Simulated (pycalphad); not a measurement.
Source of the numbers: pycalphad with the COST 507 light-alloy database (1999); pressure 1 atm. The data set is of 1999 and partly superseded. Amounts are mole fractions of atoms. Kinetics are ignored, which matters at the lower temperatures.

Question: Give the equilibrium state of Zn-40.05Cu (at.%) at 390 K.

Answer: 
```
T = 390.00 K, P = 101325 Pa, N = 1 mol of atoms
G = -27444 J/mol, H = -9204 J/mol, S = 46.77 J/(mol K)  (SER reference)
chemical potentials (J/mol): Zn -29253, Cu -24736
phase             fraction      x(Zn)      x(Cu)
CUZN_GAMMA          0.8965     0.6096     0.3904
BCC_B2              0.1035     0.5117     0.4883
```

Database names, with the compositions (at.%) that they take in these runs: CUZN_GAMMA: Zn 60 Cu 39. BCC_B2 is ordered bcc (B2).
